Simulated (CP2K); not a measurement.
CP2K 2026.2, DFT, PBE, Gaussian and plane waves, DZVP-MOLOPT bases, GTH-PBE potentials: fcc Al, atoms displaced (Al48), 48 atoms. Basis and mesh were picked for this test and aren't claimed converged.

| Property | Result |
|---|---|
| cell | 8.10, 8.10, 12.15 Å; 90, 90, 90° |
| distance to the nearest atom | 2.75 to 2.85 Å |
| task | scf |
| basis | Al=DZVP-MOLOPT-SR-GTH-q3 |
| GLOBAL/RUN_TYPE | ENERGY_FORCE |
| GLOBAL/PRINT_LEVEL | LOW |
| QS/METHOD | GPW |
| QS/EPS_DEFAULT | 1e-12 |
| MGRID/CUTOFF | 280 Ry |
| MGRID/REL_CUTOFF | 50 Ry |
| SCF/SCF_GUESS | ATOMIC |
| SCF/EPS_SCF | 1e-06 |
| SCF/MAX_SCF | 150 |
| SCF/DIAGONALIZATION/ALGORITHM | STANDARD |
| SCF/MIXING/METHOD | BROYDEN_MIXING |
| SCF/MIXING/ALPHA | 0.15 |
| SCF/MIXING/NBUFFER | 8 |
| SCF/ADDED_MOS | 17 |
| SCF/SMEAR/METHOD | FERMI_DIRAC |
| SCF/SMEAR/ELECTRONIC_TEMPERATURE | [K] 1000 |
| GLOBAL/PREFERRED_DIAG_LIBRARY | ELPA (default) |
| SCF/MIXING/BETA | 0.5 (default) |
| MGRID/NGRIDS | 4 (default) |
| basis functions | 624 |

Machine: one whole node, AMD EPYC (Zen 5), 96 cores on 1 socket, no SMT, 12 L3 cache groups; 94 cores' worth of CPU time may be used.

Times are wall-clock medians of two to five runs, from launch to exit, with nothing else on the machine. Processes are pinned to neighbouring cores unless said otherwise. The build: conda-forge: MPICH, OpenMP, OpenBLAS, FFTW, ScaLAPACK, ELPA, COSMA, DBCSR on BLAS; another build can shift the numbers. Scratch files lie in a memory file system.

Started as
```bash
OMP_NUM_THREADS=1 mpirun -np 24 cp2k.psmp -i run.inp
```
(24 ranks, SCF/MIXING/NBUFFER = 8) it takes 3.4 s and 17 SCF steps.

### Question
How long does it take after this change: SCF/MIXING/NBUFFER = 2?

### Answer
About 4.1 s (3 runs within 2 %): 1.2× as long. SCF steps go from 17 to 23. Launch, exit and the like take 0.95 s of the 3.4 s. Change in the result: energy under 0.001 meV/atom, forces (largest component) 0.0018 meV/Å.
